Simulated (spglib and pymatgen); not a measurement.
An unreduced description of a crystal follows.

```yaml
crystal:
  lattice:
    - [-2.03070, -5.19448, 13.49421]
    - [0.00000, 0.00000, -13.49421]
    - [2.03070, -5.19448, 0.00000]
  atoms:
    - { symbol: Er, position: [0.40509, 0.59589, 0.70311] }
    - { symbol: Er, position: [0.41809, 0.10889, 0.71611] }
    - { symbol: Er, position: [0.70366, 0.24485, 0.00168] }
    - { symbol: Er, position: [0.11952, 0.45993, 0.41754] }
    - { symbol: Er, position: [0.70366, 0.54407, 0.00168] }
    - { symbol: Er, position: [0.11952, 0.16071, 0.41754] }
    - { symbol: Fe, position: [0.41159, 0.35239, 0.70961] }
    - { symbol: Fe, position: [0.41159, 0.85239, 0.70961] }
    - { symbol: Ge, position: [0.83701, 0.18576, 0.13503] }
    - { symbol: Ge, position: [0.13891, 0.82971, 0.43693] }
    - { symbol: Ge, position: [0.68427, 0.87507, 0.98229] }
    - { symbol: Ge, position: [0.98617, 0.83492, 0.28419] }
    - { symbol: Ge, position: [0.98617, 0.51902, 0.28419] }
    - { symbol: Ge, position: [0.83701, 0.86986, 0.13503] }
```

### Question
Find the space group, the conventional cell and the occupied Wyckoff positions.

### Answer
Orthorhombic, point group mmm, Pearson symbol oS28; the primitive cell holds 14 atoms. Sites, in one of the equivalent choices of origin:

Space group Cmcm (No. 63); a = 4.061 Å, b = 10.389 Å, c = 13.494 Å, α = 90.00°, β = 90.00°, γ = 90.00°

```json
[
 {"atom": "Er", "site": "8f", "symmetry": "m..", "x": "0.0000", "y": "0.2079", "z": "0.6004"},
 {"atom": "Er", "site": "4c", "symmetry": "m2m", "x": "0.0000", "y": "0.5065", "z": "0.2500"},
 {"atom": "Fe", "site": "4b", "symmetry": "2/m..", "x": "0.0000", "y": "0.5000", "z": "0.0000"},
 {"atom": "Ge", "site": "8f", "symmetry": "m..", "x": "0.0000", "y": "0.0746", "z": "0.0920"},
 {"atom": "Ge", "site": "4c", "symmetry": "m2m", "x": "0.0000", "y": "0.2273", "z": "0.2500"}
]
```

The structure is the DFT-relaxed one (GGA, GGA+U or r2SCAN) of Materials Project entry mp-1104653. (spglib and pymatgen; tolerance 0.01 Å.)
